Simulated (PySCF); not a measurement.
Gas-phase reaction: Cd + I2 → CdI2

Computed with PySCF and rigid-rotor harmonic-oscillator thermochemistry at 1 bar. † marks an energy on the PBE0/def2-TZVP geometry and frequencies. CCSD(T) freezes the core. All species are closed-shell singlets. Cd, I: scalar-relativistic def2 core potential, no spin-orbit coupling. CCSD(T) isn't extrapolated to the basis-set limit.

M06-2X/def2-TZVP† gives ΔH°(298 K) = -233 kJ.

Q: What do PBE0/def2-SVP†, CCSD(T)/def2-SVP†, PBE/def2-TZVP† give?

A: PBE0/def2-SVP†: -239 kJ; CCSD(T)/def2-SVP†: -246 kJ; PBE/def2-TZVP†: -196 kJ. For scale, ΔH°(298 K) is -233 kJ at this level, -237 kJ at ωB97M-V/def2-TZVP†, and runs from -263 to -164 kJ over the 17 levels computed.
